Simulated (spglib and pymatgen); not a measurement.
Space group P4mm (No. 99); a = 4.1331 Å, b = 4.1331 Å, c = 14.3362 Å, α = 90.00°, β = 90.00°, γ = 90.00°

| atom | site | symmetry | x | y | z |
|---|---|---|---|---|---|
| La | 1a | 4mm | 0.0000 | 0.0000 | 0.0829 |
| La | 1a | 4mm | 0.0000 | 0.0000 | 0.5872 |
| La | 1b | 4mm | 0.5000 | 0.5000 | 0.4186 |
| La | 1b | 4mm | 0.5000 | 0.5000 | 0.9143 |
| Br | 1a | 4mm | 0.0000 | 0.0000 | 0.3142 |
| Cl | 1a | 4mm | 0.0000 | 0.0000 | 0.8166 |
| Cl | 1b | 4mm | 0.5000 | 0.5000 | 0.1805 |
| Cl | 1b | 4mm | 0.5000 | 0.5000 | 0.6837 |
| O | 2c | 2mm. | 0.0000 | 0.5000 | 0.9985 |
| O | 2c | 2mm. | 0.0000 | 0.5000 | 0.5025 |

Describe the stacking of atomic layers parallel to (001) and the surface mesh of an ideal cut.

Surface mesh 4.133 Å × 4.133 Å, angle 90.0°, area 17.08 Å². The stacking repeats (up to a lateral shift) every 14.336 Å. Layers (atoms within 0.1 Å grouped), per mesh:

```csv
layer,height (Å),atoms,gap to next (Å)
1,0.00,Br,1.50
2,1.50,La,1.20
3,2.70,O2,1.21
4,3.91,La,1.38
5,5.30,Cl,1.91
6,7.20,Cl,1.40
7,8.60,La,1.21
8,9.81,O2,1.21
9,11.02,La,1.40
10,12.42,Cl,1.92
```

Structure: Materials Project mp-1223072, relaxed with DFT. (spglib and pymatgen; tolerance 0.01 Å.)
